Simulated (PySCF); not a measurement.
BClH4O2SSi, SMILES OB(O)S[SiH2]Cl.

Geometry optimised at B3LYP-D3(BJ)/def2-SVP. The structure was generated by enumeration, and PubChem lists no compound with its InChIKey, so it may never have been made. Other conformers were not sampled.

Vertical ionisation energy (IE) and electron affinity (EA) in eV. Rows of orbital energies are one-electron estimates. Where ΔSCF, EOM or ADC give a negative EA the extra electron is unbound and the value depends on the basis.

```tsv
level	IE	EA
−ε(HOMO), −ε(LUMO), r2SCAN/def2-TZVP (PySCF)	6.90	0.68
−ε(HOMO), −ε(LUMO), PBE/def2-TZVP (PySCF)	6.59	1.04
```
